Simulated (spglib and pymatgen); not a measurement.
## NaS structure problem

```cif
data_Na6S6
_chemical_formula_sum 'Na6 S6'
_space_group_name_H-M_alt 'P-62m'
_space_group_IT_number 189
_space_group_name_Hall 'P -6 -2'
_cell_length_a 7.56805
_cell_length_b 7.56805
_cell_length_c 5.34685
_cell_angle_alpha 90.000
_cell_angle_beta 90.000
_cell_angle_gamma 120.000
loop_
_atom_site_label
_atom_site_type_symbol
_atom_site_symmetry_multiplicity
_atom_site_Wyckoff_symbol
_atom_site_fract_x
_atom_site_fract_y
_atom_site_fract_z
_atom_site_occupancy
Na1 Na 3 f 0.00000 0.31023 0.00000 1
Na2 Na 3 g 0.35772 0.35772 0.50000 1
S1 S 2 e 0.00000 0.00000 0.30178 1
S2 S 4 h 0.33333 0.66667 0.19976 1
```

Question: Which lines does a powder of this crystal give with Fe Kα radiation (λ = 1.93735 Å)?

Answer: Simulated powder pattern, Fe Kα, λ = 1.93735 Å (kinematic, ideal powder, no thermal factors, no anomalous dispersion; the 30 strongest lines at most, above 1 %, up to 2θ = 90°):

```json
[
 {"2θ (°)": "20.88", "d (Å)": "5.347", "I/Imax (%)": "1.6", "hkl": "(0001)"},
 {"2θ (°)": "27.04", "d (Å)": "4.143", "I/Imax (%)": "11", "hkl": "(1 0 -1 1)"},
 {"2θ (°)": "29.66", "d (Å)": "3.784", "I/Imax (%)": "84", "hkl": "(1 1 -2 0)"},
 {"2θ (°)": "36.55", "d (Å)": "3.089", "I/Imax (%)": "83", "hkl": "(1 1 -2 1)"},
 {"2θ (°)": "40.57", "d (Å)": "2.794", "I/Imax (%)": "18", "hkl": "(2 0 -2 1)"},
 {"2θ (°)": "46.04", "d (Å)": "2.477", "I/Imax (%)": "2.8", "hkl": "(2 1 -3 0)"},
 {"2θ (°)": "51.06", "d (Å)": "2.248", "I/Imax (%)": "8.7", "hkl": "(2 1 -3 1)"},
 {"2θ (°)": "52.64", "d (Å)": "2.185", "I/Imax (%)": "100", "hkl": "(3 0 -3 0)"},
 {"2θ (°)": "52.67", "d (Å)": "2.183", "I/Imax (%)": "94", "hkl": "(1 1 -2 2)"},
 {"2θ (°)": "61.59", "d (Å)": "1.892", "I/Imax (%)": "8.7", "hkl": "(2 2 -4 0)"},
 {"2θ (°)": "64.43", "d (Å)": "1.817", "I/Imax (%)": "2.0", "hkl": "(2 1 -3 2)"},
 {"2θ (°)": "65.79", "d (Å)": "1.784", "I/Imax (%)": "13", "hkl": "(2 2 -4 1)"},
 {"2θ (°)": "68.56", "d (Å)": "1.720", "I/Imax (%)": "11", "hkl": "(1 0 -1 3)"},
 {"2θ (°)": "73.85", "d (Å)": "1.612", "I/Imax (%)": "12", "hkl": "(1 1 -2 3)"},
 {"2θ (°)": "76.44", "d (Å)": "1.566", "I/Imax (%)": "3.8", "hkl": "(2 0 -2 3)"},
 {"2θ (°)": "77.69", "d (Å)": "1.544", "I/Imax (%)": "28", "hkl": "(2 2 -4 2)"},
 {"2θ (°)": "80.24", "d (Å)": "1.503", "I/Imax (%)": "1.0", "hkl": "(3 1 -4 2)"},
 {"2θ (°)": "84.01", "d (Å)": "1.447", "I/Imax (%)": "6.2", "hkl": "(3 2 -5 1)"},
 {"2θ (°)": "84.07", "d (Å)": "1.447", "I/Imax (%)": "9.4", "hkl": "(2 1 -3 3)"},
 {"2θ (°)": "85.26", "d (Å)": "1.430", "I/Imax (%)": "8.0", "hkl": "(4 1 -5 0)"},
 {"2θ (°)": "89.03", "d (Å)": "1.382", "I/Imax (%)": "9.3", "hkl": "(4 1 -5 1)"},
 {"2θ (°)": "89.08", "d (Å)": "1.381", "I/Imax (%)": "1.1", "hkl": "(3 0 -3 3)"}
]
```

The structure is the DFT-relaxed one (GGA, GGA+U or r2SCAN) of Materials Project entry mp-409. By spglib and pymatgen, symprec 0.01 Å.
